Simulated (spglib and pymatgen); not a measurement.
**NaLaTiO₄ in P4/nmm**

Space group P4/nmm, origin choice 1 (No. 129); a = 3.788 Å, b = 3.788 Å, c = 13.210 Å, α = 90.00°, β = 90.00°, γ = 90.00°

```csv
atom,site,symmetry,x,y,z
Na,2c,4mm,0.0000,0.5000,0.4167
La,2c,4mm,0.0000,0.5000,0.1092
Ti,2c,4mm,0.5000,0.0000,0.2750
O,2c,4mm,0.5000,0.0000,0.0693
O,2c,4mm,0.5000,0.0000,0.4081
O,4f,2mm.,0.0000,0.0000,0.2387
```

The cell is strained by -2 % along [001]; perpendicular directions and fractional coordinates are kept.

Task: Give the symmetry of the changed crystal and its independent sites.

Result: Tetragonal, point group 4/mmm (order 16, from 16), Pearson symbol tP14. Geometry alone; nothing is said of energy. Sites in one of the equivalent settings:

Space group P4/nmm, origin choice 1 (No. 129); a = 3.788 Å, b = 3.788 Å, c = 12.946 Å, α = 90.00°, β = 90.00°, γ = 90.00°

| atom | site | symmetry | x | y | z |
|---|---|---|---|---|---|
| Na | 2c | 4mm | 0.0000 | 0.5000 | 0.4167 |
| La | 2c | 4mm | 0.0000 | 0.5000 | 0.1092 |
| Ti | 2c | 4mm | 0.5000 | 0.0000 | 0.2750 |
| O | 2c | 4mm | 0.5000 | 0.0000 | 0.0693 |
| O | 2c | 4mm | 0.5000 | 0.0000 | 0.4081 |
| O | 4f | 2mm. | 0.0000 | 0.0000 | 0.2387 |

Coordinates from mp-6514 of the Materials Project (computed, not measured). By spglib and pymatgen, symprec 0.01 Å.
